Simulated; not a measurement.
**GaF (built on the sites of a database entry of TlF): phonons and vibrational spectra**

How does GaF (built on the sites of a database entry of TlF) vibrate, and is this structure a minimum?

Program: an electronic-structure code. Level of theory: DFT LDA, scalar-relativistic, plane waves, PAW. Results are calculated unless marked as measured.

The structure was built from a prototype and need not be the compound's stable phase.

## (1) The structure

It takes space group I4/mmm (No. 139, tetragonal). The conventional cell has a = 3.347 Å, b = 3.347 Å, c = 5.385 Å, α = 90.00°, β = 90.00°, γ = 90.00°. Nearest to Ga lie 4 F at 2.37 Å. Nearest to F lie 4 Ga at 2.37 Å. Farther neighbours and most contacts between anions are not listed.

Structure file:

```cif
data_structure
_symmetry_space_group_name_H-M 'P 1'
_symmetry_Int_Tables_number 1
_cell_length_a 3.5847
_cell_length_b 3.5847
_cell_length_c 3.5847
_cell_angle_alpha 124.341
_cell_angle_beta 124.341
_cell_angle_gamma 82.633
_cell_volume 30.16
loop_
_atom_site_label
_atom_site_type_symbol
_atom_site_fract_x
_atom_site_fract_y
_atom_site_fract_z
_atom_site_occupancy
Ga1 Ga 0.00000 0.00000 0.00000 1
F2 F 0.50000 0.50000 0.00000 1
```

## (2) Relaxation

The cell and atoms are relaxed, since residual forces and stress would shift the frequencies.

Input file input.yaml:

```yaml
crystal:
  lattice:
    - [-1.67348, 1.67348, 2.69235]
    - [1.67348, -1.67348, 2.69235]
    - [1.67348, 1.67348, -2.69235]
  atoms:
    - { symbol: Ga, position: [0.0, 0.0, 0.0] }
    - { symbol: F, position: [0.5, 0.5, 0.0] }
kpoints:
  mp_grid: { grid: [14, 14, 14] }
hamiltonian:
  xc: lda
scf:
  occupations: { method: gaussian, width: 0.02 }
output:
  forces: true
  stress: true
  eigenvalues: true
  write_density: true
  write_potential: true
  elf: true
  volumetric_format: npy
relax:
  adjacent_minimum: "off"
  f_tol: 0.005
  max_steps: 80
  cell: { stress_tol: 0.05 }
```

The run is started by

```sh
dft run input.yaml --threads 4 --pin off --max-ram 7168MiB --backend cpu --events-out ev --progress --plain --runs-dir out
```

Numbers of over 12 decimals in the logs are rounded to 6 here.

Output:

```text
Engine: dft, aarch64-unknown-linux-gnu
Pseudopotentials: kind: paw
Pseudopotential: Ga, paw, valence charge 13, recommended cutoff 420 eV (normal), Ga.paw
Pseudopotential: F, paw, valence charge 7, recommended cutoff 420 eV (normal), F.paw
Functional definition: SPW92
  exchange = slater_x
  correlation = pw_c
Crystal: 2 atoms, lattice volume = 30.160 Å³
Basis set: ecut = 420 eV, 565 PW (Γ)
Bands: 14, of which v1, the nominal top of the filled ones, is band 10 counted from 1 (9 counted from 0)
Symmetry: 16 space group operations
Space group: I4/mmm (ITA 139), of the structure as read, at distance tolerance 3.1e-5 Å
k-points: 244 of 2744
Non-local potential: Ga, projectors of the file, l = 0: 2, l = 1: 2, l = 2: 3, l = 3: 1
Non-local potential: F, projectors of the file, l = 0: 2, l = 1: 2, l = 2: 1
PAW form: soft (Blöchl's): semilocal exchange-correlation on the pseudo side does not see the compensation charge
PAW frozen core: Ga, regenerated for the run's functional, and the local potential with it (the file was generated under x = pbe(κ = 0.804, μ = 0.219515), c = pbe(β = 0.066725))
PAW frozen core: F, regenerated for the run's functional, and the local potential with it (the file was generated under x = pbe(κ = 0.804, μ = 0.219515), c = pbe(β = 0.066725))
PAW one-centre angular grid: Ga, 590 points (default); XC on 64 Gauss nodes
PAW one-centre angular grid: F, 110 points (default); XC on 64 Gauss nodes
Initial density: superposition of atomic densities (neutral atoms: chi_scale 0, normalization atom), corrected by the library's trained network
Initial wavefunctions: pseudopotential atomic-orbital guess
Functional: x = slater, c = lda
SCF iter   1: F=—  HF=-4500.485255 eV  |F-HF|=—  |Δ(HF+E_count)|=         —  Δρ=1.15e-2  dr2=2.47e-2  ethr=1.77e-3  ⟨swp⟩=5.8  Hψ=17128  notcnv=0
preconditioner: auto → none  [insulator: Δε(μ)=0.342 eV  Ē_g=17.786 eV  σ=0.020 eV  W_gap=1.00  n_scr=10 (ndim 8)  ℏωp=30.2 eV  f_vac=0.001  D(μ)=0.00/eV (n_scr^D=0)  ε∞_Penn≈3.9]
SCF iter   2: F=—  HF=-4500.479195 eV  |F-HF|=—  |Δ(HF+E_count)|=   6.06e-3  Δρ=2.63e-3  dr2=1.47e-3  ethr=1.24e-4  ⟨swp⟩=2.9  Hψ=8440  notcnv=0
SCF iter   3: F=—  HF=-4500.478928 eV  |F-HF|=—  |Δ(HF+E_count)|=   2.67e-4  Δρ=5.73e-4  dr2=3.68e-5  ethr=7.33e-6  ⟨swp⟩=2.4  Hψ=5424  notcnv=0
SCF iter   4: F=—  HF=-4500.478917 eV  |F-HF|=—  |Δ(HF+E_count)|=   1.11e-5  Δρ=2.10e-4  dr2=5.92e-6  ethr=1.84e-7  ⟨swp⟩=2.0  Hψ=5300  notcnv=0
iter 5 did not close the SCF: its close was put off for the readings that it lacked (scf_convergence_deferred on its scf_iter line)
SCF iter   5: F=-4500.478915 eV  HF=-4500.478915 eV  |F-HF|=3.05e-8  |Δ(HF+E_count)|=   2.19e-6  Δρ=1.23e-5  dr2=1.61e-8  ethr=2.96e-8  ⟨swp⟩=2.0  Hψ=5597  notcnv=0
SCF iter   6: F=-4500.478915 eV  HF=-4500.478915 eV  |F-HF|=3.59e-9  |Δ(HF+E_count)|=   9.55e-9  Δρ=4.21e-6  dr2=2.52e-9  ethr=8.07e-11  ⟨swp⟩=4.2  Hψ=17587  notcnv=0
SCF 1 converged in 6 iterations: F = -4500.478915 eV  dr2 = 2.52e-9
  greatest PAW one-centre occupation: 0.996 electrons in one spin orbital (limit 2), on the Ga atom at site 0 (counted from 0), in its partial waves of l = 2
relax step   1: F+E_penalty+E_count = -4500.47891507 eV  Δ(F+E_penalty+E_count) = +0.000e0 eV  max|allowed force component| = 1.479e-31 eV/Å  Δτ_max = 0.0000 Å  P = +5.488 GPa  Ω = 30.160 Å³  (6 SCF iters, dr2 threshold 1.00e-7 eV, accepted)
Crystal: 2 atoms, lattice volume = 32.083 Å³
Basis set: ecut = 420 eV, 625 PW (Γ)
Initial density: handed on by an earlier stage of this run
Initial wavefunctions: those handed on with the density
iter 1 solved again at ethr=1.38e-4 eV; its pass at ethr=3.10e-3 eV (dr2=2.75e-2 eV) is discarded
SCF iter   1: F=—  HF=-4500.525575 eV  |F-HF|=—  |Δ(HF+E_count)|=         —  Δρ=8.01e-3  dr2=2.77e-2  ethr=1.38e-4  ⟨swp⟩=1.0  Hψ=23887  notcnv=0
preconditioner: auto → none  [insulator: Δε(μ)=0.816 eV  Ē_g=17.514 eV  σ=0.020 eV  W_gap=1.00  n_scr=10 (ndim 8)  ℏωp=29.3 eV  f_vac=0.014  D(μ)=0.00/eV (n_scr^D=0)  ε∞_Penn≈3.8]
SCF iter   2: F=—  HF=-4500.520952 eV  |F-HF|=—  |Δ(HF+E_count)|=   4.62e-3  Δρ=9.87e-3  dr2=1.68e-2  ethr=1.38e-4  ⟨swp⟩=2.8  Hψ=7291  notcnv=0
SCF iter   3: F=—  HF=-4500.516694 eV  |F-HF|=—  |Δ(HF+E_count)|=   4.26e-3  Δρ=1.60e-3  dr2=6.02e-4  ethr=8.42e-5  ⟨swp⟩=2.2  Hψ=6751  notcnv=0
SCF iter   4: F=—  HF=-4500.516390 eV  |F-HF|=—  |Δ(HF+E_count)|=   3.04e-4  Δρ=2.50e-4  dr2=8.24e-6  ethr=3.01e-6  ⟨swp⟩=2.5  Hψ=6258  notcnv=0
SCF iter   5: F=—  HF=-4500.516387 eV  |F-HF|=—  |Δ(HF+E_count)|=   2.97e-6  Δρ=7.57e-5  dr2=6.39e-7  ethr=4.12e-8  ⟨swp⟩=2.0  Hψ=5886  notcnv=0
SCF iter   6: F=-4500.516387 eV  HF=-4500.516387 eV  |F-HF|=3.89e-8  |Δ(HF+E_count)|=   3.41e-7  Δρ=8.16e-6  dr2=1.10e-8  ethr=1.00e-9  ⟨swp⟩=9.5  Hψ=25969  notcnv=0
SCF 2 converged in 6 iterations: F = -4500.516387 eV  dr2 = 1.10e-8
relax step   2: F+E_penalty+E_count = -4500.51638714 eV  Δ(F+E_penalty+E_count) = -3.747e-2 eV  max|allowed force component| = 1.479e-31 eV/Å  Δτ_max = 0.0000 Å  P = +0.632 GPa  Ω = 32.083 Å³  energy of the carried Pulay correction = -6.576e-3 eV  (6 SCF iters, dr2 threshold 2.00e-7 eV, accepted)
Crystal: 2 atoms, lattice volume = 32.212 Å³
iter 1 solved again at ethr=9.97e-7 eV; its pass at ethr=3.10e-3 eV (dr2=1.99e-4 eV) is discarded
SCF iter   1: F=—  HF=-4500.525934 eV  |F-HF|=—  |Δ(HF+E_count)|=         —  Δρ=1.45e-3  dr2=2.66e-4  ethr=9.97e-7  ⟨swp⟩=2.2  Hψ=26510  notcnv=0
preconditioner: auto → none  [insulator: Δε(μ)=0.777 eV  Ē_g=17.496 eV  σ=0.020 eV  W_gap=1.00  n_scr=10 (ndim 8)  ℏωp=29.3 eV  f_vac=0.013  D(μ)=0.00/eV (n_scr^D=0)  ε∞_Penn≈3.8]
SCF iter   2: F=—  HF=-4500.525861 eV  |F-HF|=—  |Δ(HF+E_count)|=   7.30e-5  Δρ=7.98e-4  dr2=7.08e-5  ethr=9.97e-7  ⟨swp⟩=2.2  Hψ=5493  notcnv=0
SCF iter   3: F=—  HF=-4500.525853 eV  |F-HF|=—  |Δ(HF+E_count)|=   8.85e-6  Δρ=4.44e-4  dr2=4.38e-5  ethr=3.54e-7  ⟨swp⟩=2.0  Hψ=5854  notcnv=0
SCF iter   4: F=—  HF=-4500.525842 eV  |F-HF|=—  |Δ(HF+E_count)|=   1.08e-5  Δρ=4.95e-5  dr2=2.14e-7  ethr=1.00e-9  ⟨swp⟩=8.6  Hψ=27986  notcnv=0
SCF iter   5: F=-4500.525842 eV  HF=-4500.525842 eV  |F-HF|=3.79e-8  |Δ(HF+E_count)|=   4.01e-8  Δρ=2.20e-5  dr2=2.74e-8  ethr=1.00e-9  ⟨swp⟩=8.8  Hψ=23388  notcnv=0
SCF 3 converged in 5 iterations: F = -4500.525842 eV  dr2 = 2.74e-8
relax step   3: F+E_penalty+E_count = -4500.52584182 eV  Δ(F+E_penalty+E_count) = -9.455e-3 eV  max|allowed force component| = 3.155e-30 eV/Å  Δτ_max = 0.0000 Å  P = -0.112 GPa  Ω = 32.212 Å³  energy of the carried Pulay correction = -6.887e-3 eV  (5 SCF iters, dr2 threshold 2.00e-7 eV, accepted)
[... from here on, the SCF cycles and remarks between the steps are left out ...]
relax step   4: F+E_penalty+E_count = -4500.53598554 eV  Δ(F+E_penalty+E_count) = -1.014e-2 eV  max|allowed force component| = 1.626e-28 eV/Å  Δτ_max = 0.0000 Å  P = -0.068 GPa  Ω = 31.801 Å³  energy of the carried Pulay correction = -5.259e-3 eV  (6 SCF iters, dr2 threshold 2.00e-7 eV, accepted)
relax step   5: F+E_penalty+E_count = -4500.53610528 eV  Δ(F+E_penalty+E_count) = -1.197e-4 eV  max|allowed force component| = 1.972e-30 eV/Å  Δτ_max = 0.0000 Å  P = -0.010 GPa  Ω = 31.769 Å³  energy of the carried Pulay correction = -5.147e-3 eV  (4 SCF iters, dr2 threshold 1.40e-8 eV, accepted)
relax step   6: F+E_penalty+E_count = -4500.54979629 eV  Δ(F+E_penalty+E_count) = -1.369e-2 eV  max|allowed force component| = 3.303e-30 eV/Å  Δτ_max = 0.0000 Å  P = +0.656 GPa  Ω = 31.769 Å³  stress off target by 9.95e-1 GPa  SCF on the basis re-selected at this cell (its energy is not comparable with the rows above)  (7 SCF iters)
relax step   7: F+E_penalty+E_count = -4500.55099796 eV  Δ(F+E_penalty+E_count) = -1.202e-3 eV  max|allowed force component| = 1.563e-28 eV/Å  Δτ_max = 0.0000 Å  P = +0.044 GPa  Ω = 32.057 Å³  energy of the carried Pulay correction = -9.289e-4 eV  (5 SCF iters, dr2 threshold 2.00e-7 eV, accepted)
relax step   8: F+E_penalty+E_count = -4500.55096638 eV  Δ(F+E_penalty+E_count) = +3.158e-5 eV  max|allowed force component| = 1.578e-30 eV/Å  Δτ_max = 0.0000 Å  P = +0.005 GPa  Ω = 32.084 Å³  energy of the carried Pulay correction = -1.046e-3 eV  (5 SCF iters, dr2 threshold 9.11e-8 eV, accepted)
relax step   9: F+E_penalty+E_count = -4500.55236483 eV  Δ(F+E_penalty+E_count) = -1.398e-3 eV  max|allowed force component| = 3.155e-30 eV/Å  Δτ_max = 0.0000 Å  P = +0.034 GPa  Ω = 32.084 Å³  stress off target by 9.61e-2 GPa  SCF on the basis re-selected at this cell (its energy is not comparable with the rows above)  (6 SCF iters)
relax step  10: F+E_penalty+E_count = -4500.55237858 eV  Δ(F+E_penalty+E_count) = -1.374e-5 eV  max|allowed force component| = 2.958e-30 eV/Å  Δτ_max = 0.0000 Å  P = +0.006 GPa  Ω = 32.099 Å³  energy of the carried Pulay correction = -4.609e-5 eV  (4 SCF iters, dr2 threshold 2.31e-8 eV, accepted)
iter 1 solved again at ethr=5.93e-8 eV; its pass at ethr=3.10e-3 eV (dr2=1.19e-5 eV) is discarded
SCF iter   1: F=—  HF=-4500.552432 eV  |F-HF|=—  |Δ(HF+E_count)|=         —  Δρ=2.50e-5  dr2=2.56e-8  ethr=5.93e-8  ⟨swp⟩=2.8  Hψ=25510  notcnv=0
SCF iter   2: F=—  HF=-4500.552432 eV  |F-HF|=—  |Δ(HF+E_count)|=   3.75e-7  Δρ=1.17e-5  dr2=6.19e-9  ethr=1.28e-10  ⟨swp⟩=2.4  Hψ=5696  notcnv=0
SCF iter   3: F=—  HF=-4500.552432 eV  |F-HF|=—  |Δ(HF+E_count)|=   7.89e-9  Δρ=5.89e-6  dr2=7.54e-9  ethr=3.10e-11  ⟨swp⟩=2.0  Hψ=5856  notcnv=0
SCF iter   4: F=—  HF=-4500.552432 eV  |F-HF|=—  |Δ(HF+E_count)|=   1.98e-9  Δρ=7.12e-7  dr2=3.72e-11  ethr=3.10e-11  ⟨swp⟩=2.0  Hψ=5842  notcnv=0
SCF iter   5: F=-4500.552432 eV  HF=-4500.552432 eV  |F-HF|=5.46e-12  |Δ(HF+E_count)|=  1.55e-11  Δρ=3.06e-7  dr2=4.33e-12  ethr=1.00e-12  ⟨swp⟩=5.0  Hψ=13347  notcnv=0
SCF 11 converged in 5 iterations: F = -4500.552432 eV  dr2 = 4.33e-12
relax step  11: F+E_penalty+E_count = -4500.55243191 eV  Δ(F+E_penalty+E_count) = -5.334e-5 eV  max|allowed force component| = 3.451e-30 eV/Å  Δτ_max = 0.0000 Å  P = +0.007 GPa  Ω = 32.099 Å³  stress off target by 2.02e-2 GPa  SCF on the basis re-selected at this cell (its energy is not comparable with the rows above)  (5 SCF iters)
basis re-selected at this cell: Δ(F+E_penalty+E_count) = -5.334e-5 eV, ΔP = +0.001 GPa vs the last step (what re-selecting the basis moved, of the pressure what is left beyond the Pulay correction that the steps carried, after the strain that the cell walked since its last selection, with what the two solves' SCF thresholds leave and, on support functions, any second-order correction that the steps lacked; it is no m [...]
SCF converged after 5 iterations
Free energy (F): -4500.552432 eV
Harris-Foulkes:  -4500.552432 eV  (|F-HF|=5.46e-12)
Internal energy: -4500.552432 eV  (E = F + TS)
E sigma→0 (E₀):  -4500.552432 eV
Fermi energy:    5.988218 eV
--- Per-component energies (eV) ---
  E_band       = -106.641691
  E_kinetic    = 317.970810
  E_local      = -2442.335067  (includes V_loc(G=0)·N_el)
  E_nonlocal   = 497.117618
  E_hartree    = 1073.469650
  E_xc         = -147.112447
  E_vxc        = -159.429489  (∫ρ·V_xc dr)
  E_paw        = -2092.010026  (= ΣΔE_a)
  E_vpaw       = -466.906738  (= ΣTr[D̂ρ^β])
  E_aug_tail   = 0.001898  (compensation charges beyond the density's cutoff)
  E_ewald      = -1709.496600
  E_core_change = 1.841732  (= ΣΔE_core)
  E_smearing   = -0.000000  (= −TS)
  E_closure    = -0.000000  (closes the sum)
  Σ components = -4500.552432   (vs F -4500.552432, Δ=0.00e0)
--- Forces (eV/Å), atoms counted from 1 ---
  atom   1  Ga     0.00000000     0.00000000    -0.00000000
  atom   2  F      0.00000000     0.00000000     0.00000000
  max |Σ_I F_I| component: 5.72e-30 eV/Å
--- Stress (GPa, compression-positive) ---
        0.020217       0.000000       0.000000
        0.000000       0.020217      -0.000000
       -0.000000      -0.000000      -0.019706
  P = ⅓ Tr σ = 0.0069 GPa (0.069 kbar)
--- Band table (eV; the first three rows and the last of 244) ---
  k-point 0: bands = [... 6 lower, 0.1393, 1.3207, 1.3207, 1.3254, 14.4601, 14.4785, 14.4785, 17.6577]
  k-point 1: bands = [... 6 lower, -0.0978, 1.2961, 1.3010, 1.6891, 13.7886, 14.1094, 14.1251, 16.7837]
  k-point 2: bands = [... 6 lower, -0.4351, 1.2258, 1.2311, 2.3883, 12.3109, 13.4749, 13.4879, 15.6108]
  k-point 243: bands = [... 6 lower, -0.3384, 0.7838, 0.7838, 3.0869, 8.9785, 12.1060, 12.1060, 12.8349]
--- Relaxed structure (8 steps of the walk, 8 accepted, 3 SCFs on fresh bases) ---
  F+E_penalty+E_count = -4500.55243191 eV   max|allowed force component| = 3.451e-30 eV/Å   (the final SCF, on the basis selected at the relaxed cell)
  cell:  # Å, volume = 32.0987 Å³
    - [-1.782875, 1.782875, 2.524559]
    - [1.782875, -1.782875, 2.524559]
    - [1.782875, 1.782875, -2.524559]
  atoms:
    - { symbol: Ga, position: [0, 0, 0] }
    - { symbol: F, position: [0.5, 0.5, 0] }
```

The job ended after 20 s (4 threads of Arm Neoverse V1, shared host; peak memory 0.41 GiB; 74 s of CPU time).

Relaxation path:

| step | energy less that of the first step (eV) | largest force component (eV/Å) | pressure (GPa) | volume (Å³) |
| --- | --- | --- | --- | --- |
| 1 | 0.0000 | 0.0000 | 5.49 | 30.16 |
| 2 | -0.0375 | 0.0000 | 0.63 | 32.08 |
| 3 | -0.0469 | 0.0000 | -0.11 | 32.21 |
| 4 | -0.0571 | 0.0000 | -0.07 | 31.80 |
| 5 | -0.0572 | 0.0000 | -0.01 | 31.77 |
| 6* | -0.0709 | 0.0000 | 0.66 | 31.77 |
| 7 | -0.0721 | 0.0000 | 0.04 | 32.06 |
| 8 | -0.0721 | 0.0000 | 0.00 | 32.08 |
| 9* | -0.0734 | 0.0000 | 0.03 | 32.08 |
| 10 | -0.0735 | 0.0000 | 0.01 | 32.10 |
| 11* | -0.0735 | 0.0000 | 0.01 | 32.10 |

Relaxation steps marked * repeat the geometry before them on a plane-wave basis chosen anew for their cell, so energy and pressure can jump there.

The run keeps the 16 symmetry operations that it works with, so distortions that break them were not tested.

| cell as run | before | after | change |
| --- | --- | --- | --- |
| a (Å) | 3.585 | 3.568 | -0.5 % |
| b (Å) | 3.585 | 3.568 | -0.5 % |
| c (Å) | 3.585 | 3.568 | -0.5 % |
| α (°) | 124.34 | 120.04 | -3.5 % |
| β (°) | 124.34 | 120.04 | -3.5 % |
| γ (°) | 82.63 | 89.93 | +8.8 % |
| volume (Å³/atom) | 15.08 | 16.05 | +6.4 % |

Final coordinates:

```xyz
2
Lattice="-1.7829 1.7829 2.5246 1.7829 -1.7829 2.5246 1.7829 1.7829 -2.5246" Properties=species:S:1:pos:R:3 pbc="T T T"
Ga    0.0000    0.0000    0.0000
F     0.0000    0.0000    2.5246
```

This step gave:

```yaml
pressure: 0.006909 GPa
gap_on_the_k_mesh: 0.7897 eV
volume_per_atom: 16.05 Å³
direct_gap_on_mesh: 0.7897 eV
```

ELF in the ac plane of the conventional cell at fractional y = 0.000, with atoms of Ga and F within 0.2 Å of it. It is the smooth field of the valence electrons, not physical close to the nuclei.

Values, 19 rows by 14 columns, each cell a mean:
```
0.16 0.13 0.23 0.33 0.32 0.21 0.09 0.05 0.12 0.26 0.33 0.32 0.18 0.11
0.16 0.20 0.30 0.34 0.32 0.19 0.07 0.05 0.10 0.25 0.33 0.34 0.27 0.18
0.30 0.31 0.33 0.33 0.28 0.14 0.05 0.03 0.07 0.20 0.31 0.33 0.33 0.30
0.25 0.25 0.25 0.23 0.17 0.08 0.04 0.02 0.04 0.11 0.20 0.24 0.25 0.25
0.15 0.15 0.14 0.11 0.07 0.04 0.02 0.02 0.03 0.05 0.08 0.12 0.15 0.16
0.37 0.32 0.22 0.13 0.06 0.03 0.03 0.02 0.03 0.04 0.08 0.16 0.28 0.34
0.69 0.64 0.50 0.29 0.11 0.05 0.04 0.03 0.04 0.06 0.17 0.37 0.56 0.66
0.77 0.79 0.74 0.51 0.21 0.07 0.05 0.04 0.05 0.10 0.32 0.61 0.76 0.78
0.62 0.74 0.79 0.61 0.28 0.09 0.05 0.05 0.06 0.13 0.40 0.70 0.78 0.69
0.54 0.70 0.79 0.64 0.30 0.09 0.05 0.05 0.06 0.14 0.42 0.72 0.78 0.65
0.72 0.77 0.75 0.56 0.24 0.08 0.05 0.05 0.05 0.11 0.35 0.65 0.78 0.76
0.77 0.73 0.62 0.39 0.16 0.06 0.04 0.04 0.04 0.07 0.22 0.48 0.68 0.75
0.49 0.43 0.31 0.17 0.07 0.04 0.03 0.03 0.03 0.05 0.10 0.21 0.36 0.45
0.19 0.18 0.14 0.09 0.06 0.03 0.02 0.02 0.03 0.04 0.07 0.11 0.15 0.18
0.21 0.21 0.21 0.18 0.12 0.06 0.03 0.02 0.04 0.09 0.15 0.19 0.21 0.21
0.30 0.31 0.31 0.31 0.25 0.12 0.05 0.03 0.06 0.17 0.28 0.31 0.31 0.30
0.21 0.26 0.33 0.34 0.31 0.17 0.06 0.04 0.09 0.24 0.33 0.34 0.30 0.24
0.13 0.13 0.26 0.34 0.32 0.20 0.08 0.05 0.11 0.26 0.33 0.32 0.20 0.13
0.38 0.11 0.21 0.33 0.32 0.21 0.09 0.05 0.12 0.27 0.33 0.30 0.15 0.14
```
Columns run along a (3.6 Å), rows up along c (5.0 Å), edges of the conventional cell, whose origin can differ from the input's. Atoms in or near the plane, at fractional coordinates: Ga at (0.00, 0.00), F at (0.00, 0.50).

Valence density in the ac plane of the conventional cell at fractional y = 0.000, with atoms of Ga and F within 0.2 Å of it. It is the smooth field of the valence electrons, not physical close to the nuclei.

Values in e/Å³, 19 rows by 14 columns, each cell a mean:
```
27 13  2  1  0  0  0  0  0  0  0  1  5 18
 6  3  1  0  0  0  0  0  0  0  0  1  2  5
 1  1  0  0  0  0  0  0  0  0  0  0  1  1
 0  0  0  0  0  0  0  0  0  0  0  0  0  0
 0  0  0  0  0  0  0  0  0  0  0  0  0  0
 0  0  0  0  0  0  0  0  0  0  0  0  0  0
 1  1  0  0  0  0  0  0  0  0  0  0  1  1
 5  3  1  0  0  0  0  0  0  0  0  1  2  4
11  7  2  1  0  0  0  0  0  0  0  1  4  9
12  8  3  1  0  0  0  0  0  0  0  1  4 10
 7  5  2  0  0  0  0  0  0  0  0  1  2  6
 2  1  1  0  0  0  0  0  0  0  0  0  1  2
 0  0  0  0  0  0  0  0  0  0  0  0  0  0
 0  0  0  0  0  0  0  0  0  0  0  0  0  0
 0  0  0  0  0  0  0  0  0  0  0  0  0  0
 1  0  0  0  0  0  0  0  0  0  0  0  0  1
 3  2  1  0  0  0  0  0  0  0  0  0  1  2
18  9  2  1  0  0  0  0  0  0  0  1  4 12
42 19  3  1  0  0  0  0  0  0  0  1  7 27
```
Columns run along a (3.6 Å), rows up along c (5.0 Å), edges of the conventional cell, whose origin can differ from the input's. Atoms in or near the plane, at fractional coordinates: Ga at (0.00, 0.00), F at (0.00, 0.50).

Electrostatic potential energy in the ac plane of the conventional cell at fractional y = 0.000, with atoms of Ga and F within 0.2 Å of it. With pseudopotentials it is smooth inside the atoms' cores, unlike the true potential.

Ten even steps from '_' (-35 eV) to '@' (10 eV), each cell a mean:
```
======++%%@@@@@@@@@@##==--==
----==**%%@@@@@@@@@@%%++==--
==++**%%@@@@@@@@@@@@%%##**++
####%%@@@@@@@@@@@@@@@@@@%%##
@@@@@@@@@@@@@@@@@@@@@@@@@@@@
@@@@@@@@@@@@@@@@@@@@@@@@@@@@
##%%@@@@@@@@@@@@@@@@@@@@@@%%
..::##@@@@@@@@@@@@@@@@@@++..
____==@@@@@@@@@@@@@@@@%%::__
____--@@@@@@@@@@@@@@@@##..__
__..**@@@@@@@@@@@@@@@@@@==__
==**@@@@@@@@@@@@@@@@@@@@%%++
@@@@@@@@@@@@@@@@@@@@@@@@@@@@
@@@@@@@@@@@@@@@@@@@@@@@@@@@@
%%%%@@@@@@@@@@@@@@@@@@@@%%%%
++**##%%@@@@@@@@@@@@@@%%##**
====++##%%@@@@@@@@@@%%**====
==--==++%%@@@@@@@@@@##++----
====--++%%@@@@@@@@%%##==--==
```
Columns run along a (3.6 Å; values clipped at the 3rd and 97th percentile), rows up along c (5.0 Å), edges of the conventional cell, whose origin can differ from the input's. Atoms in or near the plane, at fractional coordinates: Ga at (0.00, 0.00), F at (0.00, 0.50).

In this step the volume went from 15.08 to 16.05 Å³/atom.

(Part 1 of 3 ends here.)

[Logs are printed without paths, hosts, clocks, repeated set-up lines and the standing remarks that a program may print on its own settings, such as how far it seeks lower states.]

[Hosts, paths, dates, database ids (printed as entryN), source tags and the programs' standing remarks are cut or masked in the printed files.]
